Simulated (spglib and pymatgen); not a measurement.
Space group P2₁/m (No. 11); a = 5.406 Å, b = 7.550 Å, c = 8.223 Å, α = γ = 90.00°, β = 92.40°

```tsv
atom	site	symmetry	x	y	z
Nd	2e	m	0.0331	0.2500	0.4343
Ta	4f	1	0.4738	0.0073	0.6992
Ta	2a	-1	0.0000	0.0000	0.0000
O	2e	m	0.4408	0.2500	0.3122
O	2e	m	0.0876	0.2500	0.9835
O	2e	m	0.3514	0.2500	0.6604
O	4f	1	0.2657	0.5377	0.4668
O	4f	1	0.8465	0.0565	0.2134
O	4f	1	0.3184	0.5497	0.1211
```

Problem. Do the factor-group analysis of the Γ-point phonons.

Solution. Point group 2/m, 26 atoms in the primitive cell, 78 modes. Γ = 20Ag + 16Bg + 19Au + 23Bu. Acoustic: Au + 2Bu. IR active: 18Au + 21Bu. Raman active: 20Ag + 16Bg. Silent: none. (Labels as in phonopy's character tables, standard setting.)

Coordinates from mp-28653 of the Materials Project (computed, not measured). By spglib and pymatgen, symprec 0.01 Å.
